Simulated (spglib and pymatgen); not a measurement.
**K₄NaCl₅ in R-3m**

Space group R-3m, hexagonal axes (No. 166); a = 4.4046 Å, b = 4.4046 Å, c = 54.2846 Å, α = 90.00°, β = 90.00°, γ = 120.00°

| atom | site | symmetry | x | y | z |
|---|---|---|---|---|---|
| K | 6c | 3m | 0.0000 | 0.0000 | 0.3965 |
| K | 6c | 3m | 0.0000 | 0.0000 | 0.2013 |
| Na | 3a | -3m | 0.0000 | 0.0000 | 0.0000 |
| Cl | 6c | 3m | 0.0000 | 0.0000 | 0.3048 |
| Cl | 3b | -3m | 0.0000 | 0.0000 | 0.5000 |
| Cl | 6c | 3m | 0.0000 | 0.0000 | 0.0976 |

Question: Decompose the zone-centre vibrations into irreducible representations and say which are IR or Raman active.

Answer: Point group -3m, 10 atoms in the primitive cell, 30 modes. Γ = 4A1g + 4Eg + 6A2u + 6Eu. Acoustic: A2u + Eu. IR active: 5A2u + 5Eu. Raman active: 4A1g + 4Eg. Silent: none. (Labels as in phonopy's character tables, standard setting.)

Structure: Materials Project mp-1223916, relaxed with DFT. By spglib and pymatgen, symprec 0.01 Å.
